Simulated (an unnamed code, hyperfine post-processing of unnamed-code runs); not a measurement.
# Fermi-contact shifts in Li2Fe3P4O14

Wanted: contact shifts and dipolar anisotropies of 7Li, 31P and 17O in paramagnetic Li2Fe3P4O14 at 340 K.

Calculated with the unnamed code; DFT, PBEsol+U, plane-wave PAW, default files (PAW set soft_2), collinear spin, scalar-relativistic.

Most raw output is cut from this account.

**1. The structure**

The cell holds 23 atoms: 3 Fe, 4 P, 14 O and 2 Li. Its edges and angles: a = 5.612 Å, b = 6.914 Å, c = 7.421 Å, α = 75.2°, β = 82.0°, γ = 68.0°.

The cell is a computed entry of the Materials Project; it need not be the form that is stable at ambient conditions. The atoms were relaxed beforehand at this level of theory at fixed cell, with all moments parallel.

**2. All moments parallel**

The hyperfine field is read from the state with all Fe moments parallel, which stands for the saturated paramagnet. A Hubbard U holds the open shell closer to the ion than the plain functional does, which changes how much spin reaches the ligands.

File input.yaml:

```yaml
crystal:
  lattice:
    - [5.612479, 0.0, 0.0]
    - [2.590544, 6.410796, 0.0]
    - [1.035551, 1.62468, 7.166849]
  atoms:
    - { symbol: Fe, position: [0.8104511986, 0.5004396072, 0.6827921369], spin: 4.0 }
    - { symbol: Fe, position: [0.0, 0.0, 0.0], spin: 4.0 }
    - { symbol: Fe, position: [0.1895488014, 0.4995603928, 0.3172078631], spin: 4.0 }
    - { symbol: P, position: [0.3378452955, 0.3033137817, 0.9348548025] }
    - { symbol: P, position: [0.6621547045, 0.6966862183, 0.0651451975] }
    - { symbol: P, position: [0.2196620679, 0.7276211962, 0.6523063082] }
    - { symbol: P, position: [0.7803379321, 0.2723788038, 0.3476936918] }
    - { symbol: O, position: [0.3092817274, 0.5467169283, 0.8423400383] }
    - { symbol: O, position: [0.9212917815, 0.3559486918, 0.4584169205] }
    - { symbol: O, position: [0.8762576102, 0.7425950711, 0.1387762888] }
    - { symbol: O, position: [0.9566632377, 0.0758420895, 0.2783990452] }
    - { symbol: O, position: [0.1237423898, 0.2574049289, 0.8612237112] }
    - { symbol: O, position: [0.0433367623, 0.9241579105, 0.7216009548] }
    - { symbol: O, position: [0.6985580834, 0.7079147893, 0.855902134] }
    - { symbol: O, position: [0.464957948, 0.7474752769, 0.544509119] }
    - { symbol: O, position: [0.61145121, 0.1704012576, 0.8775560379] }
    - { symbol: O, position: [0.535042052, 0.2525247231, 0.455490881] }
    - { symbol: O, position: [0.3014419166, 0.2920852107, 0.144097866] }
    - { symbol: O, position: [0.38854879, 0.8295987424, 0.1224439621] }
    - { symbol: O, position: [0.0787082185, 0.6440513082, 0.5415830795] }
    - { symbol: O, position: [0.6907182726, 0.4532830717, 0.1576599617] }
    - { symbol: Li, position: [0.3342014049, 0.9959593744, 0.310033276] }
    - { symbol: Li, position: [0.6657985951, 0.0040406256, 0.689966724] }
magnetization:
  spin_polarized: true
kpoints:
  mp_grid: { grid: [5, 4, 3] }
scf:
  lower_state_search: "off"
  occupations: { method: fermi_dirac, width: 0.02 }
hamiltonian:
  xc: pbesol
  hubbard: [{ species: Fe, l: d, u_eff: 4 }]
output:
  efg:
    contact_densities: true
    quadrupole_moments_barn: { O: -0.02558, Li: -0.0401 }
  forces: false
  write_density: true
  write_potential: true
  elf: true
  volumetric_format: npy
```

The run is started by

```bash
$ dft run input.yaml --threads 4 --pin off --max-ram 16384MiB --backend cpu --events-out ev --progress --plain --runs-dir out
```

Wall time 6.6 min (4 threads of Arm Neoverse V2, shared host); peak memory 4.6 GiB; 26 min of CPU time.

The cell holds 12.00 μB on 3 Fe, so S = 2.00. The contact field is B = (2μ₀/3) μB ρ_s, 7.769 T for 1 e/Å³, and A_iso = γB/(2πS) sums over all ions. The valence part leaves out the polarisation of the shells that the files keep in the core (H has none; for Li and Na most or all inner electrons count as valence):

```
site  atom  atoms in cell                                                            links to Fe  field (T)  valence part (T)  A_iso (MHz)
  Li    22              2                   3 Fe through links of 96° (2), 106° (1) and 145° (1)    0.00939           0.00933       0.0777
P(1)     4              2           5 Fe through links of 102° (1), 122 to 125° (2) and 138° (2)       2.19              2.15         18.9
P(2)     6              2  4 Fe through links of 84° (1), 111° (1), 120° (1) and 130 to 133° (2)       1.27              1.25         10.9
O(1)     8              2                                                   nearest Fe at 2.83 Å      0.396             0.499        -1.14
O(2)     9              2                                       bonded to 2 Fe at 2.06 to 2.12 Å       6.17              6.73        -17.8
O(3)    10              2                                       bonded to 2 Fe at 2.12 to 2.23 Å       5.37              5.84        -15.5
O(4)    11              2                                               bonded to 1 Fe at 2.22 Å       2.98              3.21        -8.61
O(5)    14              2                                               bonded to 1 Fe at 2.04 Å       3.36              3.63        -9.69
O(6)    15              2                                               bonded to 1 Fe at 2.22 Å       2.94              3.21        -8.50
O(7)    16              2                                               bonded to 1 Fe at 2.25 Å       3.63              3.89        -10.5
```

Spin density in the bc plane at fractional x = 0.301, with atoms of P and O and Li within 0.2 Å of it.

Ten even steps from '_' (-0.01 × 1e-1 e/Å³) to '@' (9.74 × 1e-1 e/Å³), each cell a mean:
```
______________________________________
______________________________________
______________________________________
______________________________________
______________________________________
______________________________________
______________________________________
______________________________________
______________________________________
______________________________________
______________________________________
______________..::..__________________
______________::**--..________________
______________--@@%%--..______________
______________..++##==..______________
________________..::..________________
______________________________________
______________________________________
______________________________________
______________________________________
```
Columns run along b (6.9 Å), rows up along c (7.4 Å). Atoms in or near the plane, at fractional coordinates: P at (0.30, 0.93), O at (0.55, 0.84), O at (0.29, 0.14), Li at (0.00, 0.31).

**3. Reversing single moments**

Above the ordering point the moments are not free: their couplings set the Weiss constant, which scales every shift. Reversing one ion measures these couplings, and shows at once how much of each shift that ion sends.

input.yaml, as its differences from that of step 2:

```diff
@@ -6,5 +6,5 @@
   atoms:
-    - { symbol: Fe, position: [0.8104511986, 0.5004396072, 0.6827921369], spin: 4.0 }
-    - { symbol: Fe, position: [0.0, 0.0, 0.0], spin: 4.0 }
-    - { symbol: Fe, position: [0.1895488014, 0.4995603928, 0.3172078631], spin: 4.0 }
+    - { symbol: Fe, position: [0.8104511986, 0.5004396072, 0.6827921369], spin: -3.4 }
+    - { symbol: Fe, position: [0.0, 0.0, 0.0], spin: 3.5 }
+    - { symbol: Fe, position: [0.1895488014, 0.4995603928, 0.3172078631], spin: 3.4 }
     - { symbol: P, position: [0.3378452955, 0.3033137817, 0.9348548025] }
@@ -44,5 +44 @@
   forces: false
-  write_density: true
-  write_potential: true
-  elf: true
-  volumetric_format: npy
```

Elapsed: 8.8 min, on 4 threads; peak memory 4.5 GiB; 35 min of CPU time.

The parallel state has -24570.9139 eV at zero smearing. Each flip reverses one ion with all its periodic images. It gives an energy and, by half the change of the contact field, the share of that set of ions in each shift at 340 K (ppm; atoms of one site can get unlike shares):

```
atom reversed  energy (eV)  change (meV)        Li        P(1)        P(2)       O(1)           O(2)         O(3)       O(4)
          Fe1  -24570.9180          -4.1  2.9 / 58  593 / 4030  974 / 2820  266 / 766  10800 / 13000  276 / 10200  414 / 446
          Fe2  -24570.9196          -5.7       -24        4030        1200        534            611        10800      10900
```

In mean-field theory Θ = ΔE (S + 1) / (6 S k_B), as a plain mean over the flips, not weighted by how often each ion occurs: Θ = -14 K. Couplings between an ion and its own images are missing, but in this cell they lie beyond the nearest magnetic neighbours. Θ = 0 is used for the shifts.

**4. Cost against result**

Spin transfer to the ligands hangs on how far the functional delocalises the open shell, so other levels show how much the fields depend on it.

Contact fields (T) with all moments parallel; times on 4 threads of Arm Neoverse V2, shared host. Each level takes the cutoff that its files ask for.

```
              level  moment (μB)     time       Li  P(1)  P(2)   O(1)  O(2)  O(3)
  PBEsol +U Fe 4 eV        12.00  6.6 min  0.00939  2.19  1.27  0.396  6.17  5.37
PBEsol +U Fe 5.3 eV        12.00    7 min  0.00823  2.08  1.23  0.380  5.65  4.91
             r2SCAN        12.00  2.6 min   9.5e-4  2.34  1.19  0.407  8.37  7.37
```

**5. From fields to shifts**

The shift is δ = B · g μB (S + 1) / (3 k_B (T − Θ)) with g = 2; at 340 K and Θ = 0 K one tesla gives 3951 ppm. The anisotropy is a sum over point dipoles on the Fe ions, scaled alike; on atoms bound to Fe, spin in their own p shell adds an anisotropy that this leaves out.

```
site  nucleus  δ_iso (ppm)  with the calculated Θ  reduced anisotropy (ppm)  asymmetry
  Li      7Li           37                     36                      -730       0.75
P(1)      31P         8660                   8310                       798       0.31
P(2)      31P         5000                   4800                      -958       0.48
O(1)      17O         1560                   1500                     -1040       0.91
O(2)      17O        24400                  23400                     -3010       0.58
O(3)      17O        21200                  20300                      2730       1.00
O(4)      17O        11800                  11300                      2490       0.36
O(5)      17O        13300                  12700                      3460       0.17
O(6)      17O        11600                  11200                      2380       0.13
O(7)      17O        14300                  13800                      2180       0.78
```

The reduced anisotropy is δ_zz − δ_iso, with zz the principal value farthest from δ_iso. The Weiss constant adds its own doubt: exchange couplings from semilocal functionals with a U can miss even their sign, and a Θ lower by 100 K would lower every shift by 23 %.

31P MAS at 2.35 T (40.5 MHz), 30 kHz, 340 K; contact and dipolar shift alone, no orbital or quadrupolar part; lines under 1.5 % of the strongest are left out. NMR lines, with heights relative to the strongest:

```
position (ppm)        label  intensity
        3519.2      P(2) -2        2.8
        4259.2      P(2) -1         10
        4999.2  P(2) centre         91
        5739.2      P(2) +1         14
        7915.7      P(1) -1         10
        8655.6  P(1) centre        100
        9395.6      P(1) +1        7.3
       10135.6      P(1) +2        1.9
```

**6. A run that failed**

One trial run was spoilt on purpose (a value of the wrong type).

input.yaml, as its differences from that of step 3:

```diff
@@ -6,5 +6,5 @@
   atoms:
-    - { symbol: Fe, position: [0.8104511986, 0.5004396072, 0.6827921369], spin: -3.4 }
-    - { symbol: Fe, position: [0.0, 0.0, 0.0], spin: 3.5 }
-    - { symbol: Fe, position: [0.1895488014, 0.4995603928, 0.3172078631], spin: 3.4 }
+    - { symbol: Fe, position: [0.8104511986, 0.5004396072, 0.6827921369], spin: 4.0 }
+    - { symbol: Fe, position: [0.0, 0.0, 0.0], spin: 4.0 }
+    - { symbol: Fe, position: [0.1895488014, 0.4995603928, 0.3172078631], spin: 4.0 }
     - { symbol: P, position: [0.3378452955, 0.3033137817, 0.9348548025] }
@@ -36,2 +36,3 @@
   occupations: { method: fermi_dirac, width: 0.02 }
+  max_iter: 50
 hamiltonian:
@@ -43,2 +44,3 @@
     quadrupole_moments_barn: { O: -0.02558, Li: -0.0401 }
-  forces: false
+  forces: true
+accuracy: [1, 2]
```

It took 0.02 s on 4 threads; peak memory 0.024 GiB.

The program refused it. It gives no fields.

**7. Results**

* spin of Fe: 2.00
* Weiss constant, mean field (rough, not used): -14 K
* 7Li contact shift at 340 K, Θ = 0 K: 37 ppm
* 31P contact shift at 340 K, Θ = 0 K: 8660, 5000 ppm
* 17O contact shift at 340 K, Θ = 0 K: 1560, 24400, 21200, 11800, 13300, 11600, 14300 ppm

What this shows: At 340 K the Fe moments shift 7Li on Li by 37 ppm, 31P on P(1) by 8660 ppm, 31P on P(2) by 5000 ppm, 17O on O(1) by 1560 ppm, 17O on O(2) by 24400 ppm and 17O on O(3) by 21200 ppm, scaled with a pure Curie law. No measured Weiss constant is at hand, and the one from single flips is too rough to scale with, so the shifts are given for a pure Curie law; each 30 K of Θ would move them by about 9 %. The calculated Θ of -14 K would multiply them by 0.96. Over the levels shown that keep the moment, the field at Li runs from 9.5e-4 T (r2SCAN) to 0.00939 T (PBEsol +U Fe 4 eV). All this holds only well above the ordering temperature and the strongest exchange, neither of which is computed. The orbital (chemical) shift and the pseudocontact shift from g anisotropy are not included. The moment is taken as spin only; Fe in this state can carry an orbital part, which raises the real effective moment. For anions bound to the magnetic ion the point-dipole anisotropy lacks the spin in their own p orbitals, and their lines are broad and relax fast. On O(1) total and valence fields differ by over a quarter of the total (by up to 0.26 times the total); that core part hangs on the functional and on the program's treatment of the cores, and where it exceeds the total neither size nor sign of the shift is settled. The dipole sum is for a spherical crystallite; bulk susceptibility, which broadens real lines, and quadrupolar couplings are left out.

[Logs are printed without paths, hosts, clocks, repeated set-up lines and the standing remarks that a program may print on its own settings, such as how far it seeks lower states.]

[Hosts, paths, dates, database ids (printed as entryN), source tags and the programs' standing remarks are cut or masked in the printed files.]
